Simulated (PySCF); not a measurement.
Gas-phase reaction: InF3 + IF5 + 2 O2 → InI + 4 F2O

Method: PySCF energies plus ideal-gas RRHO corrections (1 bar). † marks an energy on the PBE0/def2-TZVP geometry and frequencies. MP2 and CCSD(T) freeze the core. Open shells (unrestricted): O2 (multiplicity 3); the rest are closed-shell singlets. I, In: scalar-relativistic def2 core potential, no spin-orbit coupling. MP2 isn't extrapolated to the basis-set limit. CCSD(T) isn't extrapolated to the basis-set limit.

r2SCAN/def2-TZVP† gives ΔH°(298 K) = 1700 kJ.

What do MP2/def2-SVP†, CCSD(T)/def2-TZVPP†, PBE0/def2-SVP† give?

MP2/def2-SVP†: 1691 kJ; CCSD(T)/def2-TZVPP†: 1633 kJ; PBE0/def2-SVP†: 1497 kJ. For scale, ΔH°(298 K) is 1700 kJ at this level, 1651 kJ at ωB97M-V/def2-TZVP†, and runs from 687 to 1889 kJ over the 18 levels computed.
